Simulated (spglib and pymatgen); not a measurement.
**Cs2CuBr4 in Pnma**

Space group Pnma (No. 62); a = 10.282 Å, b = 7.987 Å, c = 12.952 Å, α = β = γ = 90.00°

```csv
atom,site,symmetry,x,y,z
Cs,4c,.m.,0.1259,0.2500,0.8950
Cs,4c,.m.,0.0074,0.2500,0.3336
Cu,4c,.m.,0.2308,0.2500,0.5815
Br,4c,.m.,0.0028,0.2500,0.6214
Br,4c,.m.,0.3447,0.2500,0.4204
Br,8d,1,0.2053,0.0166,0.1435
```

Task: List all atoms of the conventional cell.

Result: 28 atoms, in fractional coordinates:

```json
[
 {"atom": "Cs", "x": "0.1259", "y": "0.2500", "z": "0.8950"},
 {"atom": "Cs", "x": "0.3741", "y": "0.7500", "z": "0.3950"},
 {"atom": "Cs", "x": "0.6259", "y": "0.2500", "z": "0.6050"},
 {"atom": "Cs", "x": "0.8741", "y": "0.7500", "z": "0.1050"},
 {"atom": "Cs", "x": "0.0074", "y": "0.2500", "z": "0.3336"},
 {"atom": "Cs", "x": "0.4926", "y": "0.7500", "z": "0.8336"},
 {"atom": "Cs", "x": "0.5074", "y": "0.2500", "z": "0.1664"},
 {"atom": "Cs", "x": "0.9926", "y": "0.7500", "z": "0.6664"},
 {"atom": "Cu", "x": "0.2308", "y": "0.2500", "z": "0.5815"},
 {"atom": "Cu", "x": "0.2692", "y": "0.7500", "z": "0.0815"},
 {"atom": "Cu", "x": "0.7308", "y": "0.2500", "z": "0.9185"},
 {"atom": "Cu", "x": "0.7692", "y": "0.7500", "z": "0.4185"},
 {"atom": "Br", "x": "0.0028", "y": "0.2500", "z": "0.6214"},
 {"atom": "Br", "x": "0.4972", "y": "0.7500", "z": "0.1214"},
 {"atom": "Br", "x": "0.5028", "y": "0.2500", "z": "0.8786"},
 {"atom": "Br", "x": "0.9972", "y": "0.7500", "z": "0.3786"},
 {"atom": "Br", "x": "0.1553", "y": "0.7500", "z": "0.9204"},
 {"atom": "Br", "x": "0.3447", "y": "0.2500", "z": "0.4204"},
 {"atom": "Br", "x": "0.6553", "y": "0.7500", "z": "0.5796"},
 {"atom": "Br", "x": "0.8447", "y": "0.2500", "z": "0.0796"},
 {"atom": "Br", "x": "0.2053", "y": "0.0166", "z": "0.1435"},
 {"atom": "Br", "x": "0.2053", "y": "0.4834", "z": "0.1435"},
 {"atom": "Br", "x": "0.2947", "y": "0.5166", "z": "0.6435"},
 {"atom": "Br", "x": "0.2947", "y": "0.9834", "z": "0.6435"},
 {"atom": "Br", "x": "0.7053", "y": "0.0166", "z": "0.3565"},
 {"atom": "Br", "x": "0.7053", "y": "0.4834", "z": "0.3565"},
 {"atom": "Br", "x": "0.7947", "y": "0.5166", "z": "0.8565"},
 {"atom": "Br", "x": "0.7947", "y": "0.9834", "z": "0.8565"}
]
```

The structure is the DFT-relaxed one (GGA, GGA+U or r2SCAN) of Materials Project entry mp-1192723. By spglib and pymatgen, symprec 0.01 Å.
